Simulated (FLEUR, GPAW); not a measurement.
A GPAW input for a self-consistent single point of NiS2 (P1, 3 atoms in the cell) (DFT PBEsol, plane waves, GPAW PAW datasets PBEsol (made by gpaw-setup)):

```python
from ase import Atoms
from ase.units import GPa
from gpaw import GPAW

atoms = Atoms(['Ni', 'S', 'S'],
              cell=[[0.000000, 2.846730, 2.846730],
                    [2.846730, 0.000000, 2.846730],
                    [2.846730, 2.846730, 0.000000]],
              scaled_positions=[[-0.005986, 0.008465, -0.022288],
                                [0.248370, 0.236394, 0.275658],
                                [0.757615, 0.755141, 0.746631]],
              pbc=True)

atoms.set_initial_magnetic_moments([2.0, 0.0, 0.0])

calc = GPAW(spinpol=True,
            mode={'name': 'pw', 'ecut': 850},
            xc='PBEsol',
            kpts=(5, 5, 5),
            occupations={'name': 'methfessel-paxton', 'width': 0.1, 'order': 0},
            nbands=-11,
            symmetry={'symmorphic': False, 'tolerance': 0.0005},
            maxiter=100,
            txt='-')

atoms.calc = calc

energy = atoms.get_potential_energy()
print('Energy (eV):', round(energy, 6))
forces = atoms.get_forces()
print('Forces (eV/Ang):')
print(forces.round(5))
stress = atoms.get_stress()
print('Stress (GPa, Voigt):', (stress / GPa).round(4))
```

Problem. Translate this input to FLEUR.

Solution. This is the input that was run; spellings and numerical settings could be chosen otherwise.

Input of the input generator:

```
NiS2
&input film=f /
-0.0000000000 5.3795400508 5.3795400508
5.3795400508 -0.0000000000 5.3795400508
5.3795400508 5.3795400508 -0.0000000000
1.0
1.0 1.0 1.0

3
28 -0.0059860000 0.0084650000 -0.0222880000 : 2.00
16 0.2483700000 0.2363940000 0.2756580000 : 0.00
16 0.7576150000 0.7551410000 0.7466310000 : 0.00

&comp jspins=2 /
&exco xctyp='PBEs' /
&kpt div1=5 div2=5 div3=5 /
&end /
```

```xml
<?xml version="1.0" encoding="UTF-8" standalone="no"?>
<fleurInput fleurInputVersion="0.39">
   <comment>
      NiS2                                                                                                
   </comment>
   <calculationSetup>
      <cutoffs Kmax="4.1" Gmax="14.3" GmaxXC="14.3" numbands="0"/>
      <scfLoop itmax="100" minDistance="0.00001" maxIterBroyd="40" imix="Anderson" alpha="0.05" precondParam="0.0" spinf="2.0"/>
      <coreElectrons ctail="T" frcor="F" kcrel="0" coretail_lmax="0"/>
      <xcFunctional name="PBEs" relativisticCorrections="F"/>
      <magnetism jspins="2"/>
      <soc l_soc="F" theta="0.0" phi="0.0" spav="F"/>
      <expertModes spex="0" secvar="F"/>
      <geometryOptimization l_f="T" forcealpha="1.0" forcemix="BFGS" epsdisp="0.00001" epsforce="0.00001"/>
      <ldaU l_linMix="F" mixParam="0.05" spinf="1.0"/>
   </calculationSetup>
   <cell>
      <bzIntegration valenceElectrons="28.0" mode="gauss" fermiSmearingEnergy="0.00367493">
         <kPointListSelection listName="default-1"/>
         <!-- k-points included here -->
         <xi:include xmlns:xi="http://www.w3.org/2001/XInclude" href="kpts.xml"> </xi:include>
      </bzIntegration>
      <!-- symmetry operations included here -->
      <xi:include xmlns:xi="http://www.w3.org/2001/XInclude" href="sym.xml"> </xi:include>
      <bulkLattice scale="1.0">
         <bravaisMatrix>
            <row-1>    0.0000000000000000     5.3795400508000002     5.3795400508000002</row-1>
            <row-2>    5.3795400508000002     0.0000000000000000     5.3795400508000002</row-2>
            <row-3>    5.3795400508000002     5.3795400508000002     0.0000000000000000</row-3>
         </bravaisMatrix>
      </bulkLattice>
   </cell>
   <atomSpecies>
      <species name="Nickel (Ni2.000" element="Ni" atomicNumber="28">
         <mtSphere radius="2.41" gridPoints="849" logIncrement="0.015"/>
         <atomicCutoffs lmax="10" lnonsphr="8"/>
         <electronConfig flipSpins="F">
            <coreConfig>(1s1/2) (2s1/2) (2p1/2) (2p3/2) (3s1/2)</coreConfig>
            <valenceConfig>(3p1/2) (3p3/2) (4s1/2) (3d3/2) (3d5/2)</valenceConfig>
            <stateOccupation state="(3d3/2)" spinUp="2.0" spinDown="1.2"/>
            <stateOccupation state="(3d5/2)" spinUp="3.0" spinDown="1.8"/>
         </electronConfig>
         <energyParameters s="4" p="4" d="3" f="4"/>
         <lo type="SCLO" l="1" n="3" eDeriv="0"/>
      </species>
      <species name="Sulfur (S)" element="S" atomicNumber="16">
         <mtSphere radius="1.57" gridPoints="555" logIncrement="0.021"/>
         <atomicCutoffs lmax="6" lnonsphr="4"/>
         <electronConfig flipSpins="F">
            <coreConfig>(1s1/2) (2s1/2) (2p1/2) (2p3/2)</coreConfig>
            <valenceConfig>(3s1/2) (3p1/2) (3p3/2)</valenceConfig>
            <stateOccupation state="(3p1/2)" spinUp="0.6666666667" spinDown="0.6666666667"/>
            <stateOccupation state="(3p3/2)" spinUp="1.333333333" spinDown="1.333333333"/>
         </electronConfig>
         <energyParameters s="3" p="3" d="3" f="4"/>
      </species>
   </atomSpecies>
   <atomGroups>
      <atomGroup species="Nickel (Ni2.000">
         <relPos label="                   1">-.0059860000 .0084650000 -.0222880000</relPos>
         <force calculate="T" relaxXYZ="TTT"/>
      </atomGroup>
      <atomGroup species="Sulfur (S)">
         <relPos label="                   2">.2483700000 .2363940000 .2756580000</relPos>
         <force calculate="T" relaxXYZ="TTT"/>
      </atomGroup>
      <atomGroup species="Sulfur (S)">
         <relPos label="                   3">-.2423850000 -.2448590000 -.2533690000</relPos>
         <force calculate="T" relaxXYZ="TTT"/>
      </atomGroup>
   </atomGroups>
   <output dos="F" band="F" slice="F">
      <checks vchk="F" cdinf="F"/>
      <bandDOS minEnergy="-.5*Htr" maxEnergy="0.5*Htr" sigma="0.015" storeEVData="T"/>
      <vacuumDOS vacdos="F" integ="F" star="F" nstars="0" locx1="0.0" locy1="0.0" locx2="0.0" locy2="0.0" nstm="0" tworkf="0.0"/>
      <unfoldingBand unfoldBand="F" supercellX="1" supercellY="1" supercellZ="1"/>
      <plotting iplot="0" polar="F">
         <plot TwoD="T" vec1="  1.0  0.0  0.0" vec2="  0.0  1.0  0.0" vec3="  0.0  0.0  1.0" zero="  0.0  0.0  0.0" file="plot"/>
      </plotting>
      <chargeDensitySlicing numkpt="0" minEigenval="0.0" maxEigenval="0.0" nnne="0" pallst="F"/>
      <specialOutput eonly="F"/>
      <magneticCircularDichroism mcd="F" energyLo="-10.0" energyUp="0.0"/>
   </output>
  <!-- We include the file relax.xml here to enable relaxations (see documentation) -->
  <xi:include xmlns:xi="http://www.w3.org/2001/XInclude" href="relax.xml"> <xi:fallback/> </xi:include>
</fleurInput>
```

Basis, cutoffs, solver keys and any potentials are the target program's own. This input uses DFT, PBEsol, all-electron FLAPW (FLEUR), scalar-relativistic valence.

The starting cell comes from a database of computed structures (which also holds hypothetical and non-ambient phases and stackings), without a prior relaxation at this level. Its atoms were displaced at random from the sites of space group no. 225.
